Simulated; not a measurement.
Related cells compared by their band gap.

Cell A: Ga2O3 (corundum, R-3c), 10 atoms in the cell, k-point mesh 8×8×8 on the run's own vectors.
```
CELL_PARAMETERS angstrom
     -2.52899     4.38033     0.00000
     -5.05797     0.00000     0.00000
     -2.52899     1.46011     4.54131
ATOMIC_POSITIONS crystal
  Ga 0.85584 0.85584 0.43248
  Ga 0.14416 0.14416 0.56752
  Ga 0.64416 0.64416 0.06752
  Ga 0.35584 0.35584 0.93248
  O  0.05310 0.44690 0.75000
  O  0.94690 0.55310 0.25000
  O  0.44690 0.75000 0.75000
  O  0.55310 0.25000 0.25000
  O  0.75000 0.05310 0.75000
  O  0.25000 0.94690 0.25000
```

Cell B: Rh2O3 (corundum, R-3c), 10 atoms in the cell; this is a cell whose start was taken from, or built on, an entry of a structure database, and that this text hasn't matched to a measured one; spin state with PBE: run without spin, k-point mesh 8×8×8 on the run's own vectors.
```
CELL_PARAMETERS angstrom
     -2.58755     4.48177     0.00000
     -5.17510     0.00000     0.00000
     -2.58755     1.49392     4.67571
ATOMIC_POSITIONS crystal
  Rh 0.15080 0.15080 0.54761
  Rh 0.84920 0.84920 0.45239
  Rh 0.34920 0.34920 0.95239
  Rh 0.65080 0.65080 0.04761
  O  0.25000 0.95030 0.25000
  O  0.75000 0.04970 0.75000
  O  0.54970 0.25000 0.25000
  O  0.45030 0.75000 0.75000
  O  0.95030 0.54970 0.25000
  O  0.04970 0.45030 0.75000
```

Plane-wave PAW calculations with the program, its PAW set soft_1, cutoff 500 eV. The structures are at rest with PBE; other levels are single points on them. Neutral cells; Fermi-Dirac smearing of at most 0.05 eV in the solids, energies taken to zero width. The lattices are those relaxed with PBE, so at other levels the solids can be strained. The structures are the rest points that the relaxations reached, not proven lowest. The d electrons get no Hubbard U. Spin-orbit coupling is left out. A dispersion term ran beside these levels; it doesn't touch the electrons. Gaps are highest filled to lowest empty Kohn-Sham level on the run's k-point mesh, states of defects and surfaces included; edges off the mesh make the true gap smaller, and under 0.08 eV counts as none; a gap is called direct where the least direct separation is within 0.02 eV of it.

**Question.** Predict the band gap (eV) of each cell with r2SCAN.

**Answer.** 
```json
[
 {"cell": "A", "r2SCAN": "3.10 (indirect)"},
 {"cell": "B", "r2SCAN": "0.94 (indirect)"}
]
```

With r2SCAN the value of A exceeds that of B by 2.16 eV.
